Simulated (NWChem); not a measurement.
|  | SMILES | formula | geometry optimised at |
|---|---|---|---|
| A | C#C[C@@H](F)[SiH3] | C3H5FSi | PBE-D3(BJ)/def2-SVP |
| B | S1(=O)(=O)CCCC1 | C4H8O2S | B3LYP/6-31G* (spherical d) |
| C | F[SiH]1OCO1 | CH3FO2Si | B3LYP/6-31G* (spherical d) |
| D | FC(C(F)F)F | C2H2F4 | PBE0/def2-SVP |

Q: Rank by dipole moment, lowest first, as NWChem gives it at revPBE/6-31G*. Flexible species stand in one conformer each, which need not be the lowest.

A: D (0.00 D), C (0.98 D), A (1.44 D), B (4.94 D)
